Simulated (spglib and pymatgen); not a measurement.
LaGe₂ in I4₁/amd

Space group I4₁/amd, origin choice 1 (No. 141); a = b = 4.321 Å, c = 15.681 Å, α = β = γ = 90.00°

| atom | site | symmetry | x | y | z |
|---|---|---|---|---|---|
| La | 4b | -4m2 | 0.0000 | 0.0000 | 0.5000 |
| Ge | 8e | 2mm. | 0.0000 | 0.0000 | 0.0821 |

Question: List all atoms of the conventional cell.

Answer: 12 atoms, in fractional coordinates:

| atom | x | y | z |
|---|---|---|---|
| La | 0.0000 | 0.0000 | 0.5000 |
| La | 0.0000 | 0.5000 | 0.7500 |
| La | 0.5000 | 0.0000 | 0.2500 |
| La | 0.5000 | 0.5000 | 0.0000 |
| Ge | 0.0000 | 0.0000 | 0.0821 |
| Ge | 0.0000 | 0.0000 | 0.9179 |
| Ge | 0.0000 | 0.5000 | 0.1679 |
| Ge | 0.0000 | 0.5000 | 0.3321 |
| Ge | 0.5000 | 0.0000 | 0.6679 |
| Ge | 0.5000 | 0.0000 | 0.8321 |
| Ge | 0.5000 | 0.5000 | 0.4179 |
| Ge | 0.5000 | 0.5000 | 0.5821 |

The structure is the DFT-relaxed one (GGA, GGA+U or r2SCAN) of Materials Project entry mp-19761. By spglib and pymatgen, symprec 0.01 Å.
